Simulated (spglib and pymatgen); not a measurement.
## LiMnF4 in C2/c

```cif
data_F16Li4Mn4
_chemical_formula_sum 'Li4 Mn4 F16'
_space_group_name_H-M_alt 'C2/c'
_space_group_IT_number 15
_space_group_name_Hall '-C 2yc'
_cell_length_a 11.54101
_cell_length_b 5.32923
_cell_length_c 5.28116
_cell_angle_alpha 90.000
_cell_angle_beta 103.229
_cell_angle_gamma 90.000
loop_
_atom_site_label
_atom_site_type_symbol
_atom_site_symmetry_multiplicity
_atom_site_Wyckoff_symbol
_atom_site_fract_x
_atom_site_fract_y
_atom_site_fract_z
_atom_site_occupancy
Li1 Li 4 e 0.00000 0.09727 0.75000 1
Mn1 Mn 4 d 0.25000 0.25000 0.50000 1
F1 F 8 f 0.09591 0.12916 0.49486 1
F2 F 8 f 0.19487 0.41454 0.17716 1
```

Question: How many optical modes are there at Γ, of which symmetry, and which show in IR and Raman spectra?

Answer: Point group 2/m, 12 atoms in the primitive cell, 36 modes. Γ = 7Ag + 8Bg + 10Au + 11Bu. Acoustic: Au + 2Bu. IR active: 9Au + 9Bu. Raman active: 7Ag + 8Bg. Silent: none. (Labels as in phonopy's character tables, standard setting.)

Question: Can this crystal be polar, piezoelectric or chiral, and how many independent tensor components has it?

Answer: 
| Property | Value |
|---|---|
| Point group | 2/m |
| Centre of inversion | yes |
| Chiral (Sohncke) group | no |
| Spontaneous polarisation | forbidden |
| Dielectric tensor | 4 independent; non-zero ε11, ε22, ε33, ε13 |
| Piezoelectric tensor | all zero |
| Elastic tensor | 13 independent; non-zero C11, C12, C13, C15, C22, C23, C25, C33, C35, C44, C46, C55, C66 |

(Cartesian frame: b along y, a along x; Voigt indices.)

The structure is the DFT-relaxed one (GGA, GGA+U or r2SCAN) of Materials Project entry mp-1176638. Analysis: spglib and pymatgen, 0.01 Å.
